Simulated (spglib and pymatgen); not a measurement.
Simulated powder pattern, Cu Kα1, λ = 1.54056 Å (kinematic, ideal powder, no thermal factors, no anomalous dispersion; the 14 strongest lines at most, above 1 %, up to 2θ = 90°):

| 2θ (°) | I/Imax (%) |
|---|---|
| 15.22 | 37 |
| 21.59 | 11 |
| 28.98 | 100 |
| 30.72 | 33 |
| 34.45 | 29 |
| 35.43 | 18 |
| 38.76 | 36 |
| 48.37 | 40 |
| 54.92 | 16 |
| 55.30 | 11 |
| 57.71 | 30 |
| 66.19 | 11 |
| 66.80 | 14 |
| 68.64 | 13 |

**Question.** Pick the candidate that matches the pattern.
A) K3(NiO2)2, Cmcm (No. 63), a = 6.1242 Å, b = 9.1294 Å, c = 10.7078 Å, α = β = γ = 90.00°
B) Na4(NiO2)5, P-1 (No. 2), a = 5.1060 Å, b = 6.2386 Å, c = 6.8242 Å, α = 109.79°, β = 96.37°, γ = 106.11°
C) Ni(AsO2)2, P4₂/mbc (No. 135), a = b = 8.2257 Å, c = 5.6244 Å, α = β = γ = 90.00°
D) Cu5(AsO5)2, P-1 (No. 2), a = 5.1338 Å, b = 6.2541 Å, c = 6.2838 Å, α = 100.60°, β = 96.44°, γ = 95.15°

**Answer.** C, Ni(AsO2)2, P4₂/mbc (No. 135), a = b = 8.2257 Å, c = 5.6244 Å, α = β = γ = 90.00°

Other candidates: Cu5(AsO5)2, DFT-relaxed, Materials Project mp-1105463; Na4(NiO2)5, DFT-relaxed, Materials Project mp-753301; K3(NiO2)2, DFT-relaxed, Materials Project mp-27565.

The structure is the DFT-relaxed one (GGA, GGA+U or r2SCAN) of Materials Project entry mp-1096784. Worked out with spglib and pymatgen to 0.01 Å.
